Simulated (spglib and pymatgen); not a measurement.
Space group I4/m (No. 87); a = b = 5.6125 Å, c = 8.0601 Å, α = β = γ = 90.00°

```csv
atom,site,symmetry,x,y,z
Sr,4d,-4..,0.0000,0.5000,0.2500
Ni,2a,4/m..,0.0000,0.0000,0.0000
Mo,2b,4/m..,0.0000,0.0000,0.5000
O,4e,4..,0.0000,0.0000,0.2582
O,8h,m..,0.2176,0.2992,0.0000
```

In the conventional cell, repeated periodically, the Sr atom at (0.0000, 0.5000, 0.2500) of the first cell is removed; no atom relaxes.

Question: Give the symmetry of the changed crystal and its independent sites.

Answer: Tetragonal, point group -4 (order 4, from 8), Pearson symbol tP19. Geometry alone; nothing is said of energy. Sites in one of the equivalent settings:

Space group P-4 (No. 81); a = b = 5.6125 Å, c = 8.0601 Å, α = β = γ = 90.00°

```json
[
 {"atom": "Sr", "site": "1a", "symmetry": "-4..", "x": "0.0000", "y": "0.0000", "z": "0.0000"},
 {"atom": "Ni", "site": "2g", "symmetry": "2..", "x": "0.0000", "y": "0.5000", "z": "0.2500"},
 {"atom": "Mo", "site": "2g", "symmetry": "2..", "x": "0.5000", "y": "0.0000", "z": "0.2500"},
 {"atom": "O", "site": "2g", "symmetry": "2..", "x": "0.5000", "y": "0.0000", "z": "0.0082"},
 {"atom": "O", "site": "4h", "symmetry": "1", "x": "0.2008", "y": "0.2176", "z": "0.7500"},
 {"atom": "O", "site": "4h", "symmetry": "1", "x": "0.2992", "y": "0.2824", "z": "0.2500"},
 {"atom": "Sr", "site": "1d", "symmetry": "-4..", "x": "0.5000", "y": "0.5000", "z": "0.5000"},
 {"atom": "Sr", "site": "1b", "symmetry": "-4..", "x": "0.0000", "y": "0.0000", "z": "0.5000"},
 {"atom": "O", "site": "2g", "symmetry": "2..", "x": "0.5000", "y": "0.0000", "z": "0.4918"}
]
```

Structure: Materials Project mp-18940, relaxed with DFT. (spglib and pymatgen; tolerance 0.01 Å.)
